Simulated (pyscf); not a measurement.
Thermochemistry of product channels of H₃C–CH₃ + OH• on the doublet surface, in kcal/mol, from CCSD(T)/def2-TZVPP + ΔMP2(QZVPP) energies (ideal gas, 1 atm, RRHO with modes under 100 cm⁻¹ raised to 100, one conformer, R ln 2 for rigid chiral ones). Structures and frequencies: ωB97X-D3(BJ)/def2-SVP in PySCF. Correlated levels are frozen-core, on RHF or UHF. ΔMP2 is the change of the MP2 total energy from the triple- to the quadruple-zeta basis.

| products | ΔE | ΔH(298 K) | ΔG(600 K) | ΔG(1200 K) |
|---|---|---|---|---|
| •H₂C–CH₃ + H₂O | -16.3 | -17.3 | -23.1 | -29.4 |
| :HC–CH₃ [triplet] + H₂O + H• | +97.3 | +90.0 | +68.1 | +44.5 |
| H₃C–OH + CH₃• | -0.6 | -1.6 | -5.6 | -9.7 |

These are energies of the channels, which say nothing of barriers. :HC–CH₃ [triplet] lies 73.1 kcal/mol over its isomer H₂C=CH₂, and others may lie lower still (electronic energy, ωB97M-D3(BJ)). The CCSD(T) − MP2 part came from the unnamed code, without density fitting, on the same reference. Left out: orbital degeneracy and the spin-orbit lowering of OH.
